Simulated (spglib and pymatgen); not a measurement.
# Ho5(In2Pt)2: one structure

An unreduced description of a crystal follows.

```yaml
crystal:
  lattice:
    - [0.00000, 18.09545, 0.00000]
    - [8.03797, -18.09545, -3.60930]
    - [0.00000, 18.09545, -3.60930]
  atoms:
    - { symbol: Ho, position: [0.65607, 0.89244, 0.98309] }
    - { symbol: Ho, position: [0.10693, 0.02034, 0.85519] }
    - { symbol: Ho, position: [0.06805, 0.75090, 0.12463] }
    - { symbol: Ho, position: [0.12879, 0.87880, 0.99673] }
    - { symbol: Ho, position: [0.77599, 0.52034, 0.35519] }
    - { symbol: Ho, position: [0.92202, 0.13562, 0.73991] }
    - { symbol: Ho, position: [0.18797, 0.37880, 0.49673] }
    - { symbol: Ho, position: [0.42202, 0.63562, 0.23991] }
    - { symbol: Ho, position: [0.71525, 0.39244, 0.48309] }
    - { symbol: Ho, position: [0.73711, 0.25090, 0.62463] }
    - { symbol: In, position: [0.93422, 0.42555, 0.94998] }
    - { symbol: In, position: [0.92540, 0.71164, 0.66389] }
    - { symbol: In, position: [0.27450, 0.34569, 0.02984] }
    - { symbol: In, position: [0.90982, 0.84569, 0.52984] }
    - { symbol: In, position: [0.72272, 0.21164, 0.16389] }
    - { symbol: In, position: [0.12132, 0.05960, 0.31593] }
    - { symbol: In, position: [0.91864, 0.55960, 0.81593] }
    - { symbol: In, position: [0.56954, 0.92555, 0.44998] }
    - { symbol: Pt, position: [0.27908, 0.66223, 0.71330] }
    - { symbol: Pt, position: [0.67264, 0.10901, 0.26652] }
    - { symbol: Pt, position: [0.56496, 0.60901, 0.76652] }
    - { symbol: Pt, position: [0.17140, 0.16223, 0.21330] }
```

**Question.** Find the space group, the conventional cell and the occupied Wyckoff positions.

**Answer.** Orthorhombic, point group mmm, Pearson symbol oP22; the primitive cell holds 22 atoms. Sites, in one of the equivalent choices of origin:

Space group Pbam (No. 55); a = 8.038 Å, b = 18.095 Å, c = 3.609 Å, α = β = γ = 90.00°

```
atom  site  symmetry       x       y       z
----  ----  --------  ------  ------  ------
Ho      4g       ..m  0.1153  0.4155  0.0000
Ho      4g       ..m  0.2432  0.2204  0.0000
Ho      2a     ..2/m  0.0000  0.0000  0.0000
In      4h       ..m  0.4240  0.3513  0.5000
In      4h       ..m  0.2899  0.0677  0.5000
Pt      4h       ..m  0.0266  0.3038  0.5000
```

Structure: Materials Project mp-1212246, relaxed with DFT. By spglib and pymatgen, symprec 0.01 Å.
